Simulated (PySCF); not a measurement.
Gas-phase reaction: 2 CH3CF3 ⇌ HF + C2F4 + C2H5F

Method: PySCF energies (xtb for GFN2) plus ideal-gas RRHO corrections (1 bar). † marks an energy on the PBE0/def2-TZVP geometry and frequencies; other levels use their own. All species are closed-shell singlets. B3LYP is the form with VWN-RPA correlation.

| level | ΔH°(298 K), kJ |
|---|---|
| B3LYP/def2-TZVP† | 272 |
| BLYP/def2-TZVP† | … |
| GFN2-xTB | … |
| M06-2X/def2-TZVP† | 302 |
| PBE0/def2-QZVP† | … |
| PBE0/def2-SVP† | 340 |
| r2SCAN/def2-TZVP† | 308 |
| LDA/def2-TZVP† | … |

Task: Some entries are withheld; supply them.

Result: 
- BLYP/def2-TZVP†, ΔH°(298 K), kJ: 247
- GFN2-xTB, ΔH°(298 K), kJ: 270
- PBE0/def2-QZVP†, ΔH°(298 K), kJ: 285
- LDA/def2-TZVP†, ΔH°(298 K), kJ: 320
